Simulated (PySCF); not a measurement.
Gas-phase reaction: 2 B3N3Cl3H3 + 3 H2BNH2 → 3 borazine + 3 Cl2

Method: PySCF energies (xtb for GFN2) plus ideal-gas RRHO corrections (1 bar). † marks an energy on the PBE0/def2-TZVP geometry and frequencies; other levels use their own. MP2 and CCSD(T) freeze the core. 6-31G* has spherical d functions here. All species are closed-shell singlets. B3LYP is the form with VWN-RPA correlation. H2BNH2: computed as isolated molecules; such fragments, hydroxides, amides, oligomers or adducts are transient or little studied in the gas. MP2 isn't extrapolated to the basis-set limit. CCSD(T) isn't extrapolated to the basis-set limit.

```json
[
 {"level": "B3LYP/def2-TZVP†", "ΔH°(298 K), kJ": "711"},
 {"level": "BLYP/def2-TZVP†", "ΔH°(298 K), kJ": "676"},
 {"level": "CCSD(T)/def2-SVP†", "ΔH°(298 K), kJ": "…"},
 {"level": "GFN2-xTB", "ΔH°(298 K), kJ": "404"},
 {"level": "HF/6-31G*", "ΔH°(298 K), kJ": "838"},
 {"level": "MP2/def2-SVP†", "ΔH°(298 K), kJ": "911"},
 {"level": "PBE/def2-SVP", "ΔH°(298 K), kJ": "798"},
 {"level": "PBE0/def2-TZVP", "ΔH°(298 K), kJ": "…"},
 {"level": "LDA/def2-TZVP†", "ΔH°(298 K), kJ": "…"},
 {"level": "ωB97X-V/def2-TZVP†", "ΔH°(298 K), kJ": "…"}
]
```

Question: Some entries are withheld; supply them.

Answer: 
- CCSD(T)/def2-SVP†, ΔH°(298 K), kJ: 854
- PBE0/def2-TZVP, ΔH°(298 K), kJ: 752
- LDA/def2-TZVP†, ΔH°(298 K), kJ: 747
- ωB97X-V/def2-TZVP†, ΔH°(298 K), kJ: 766
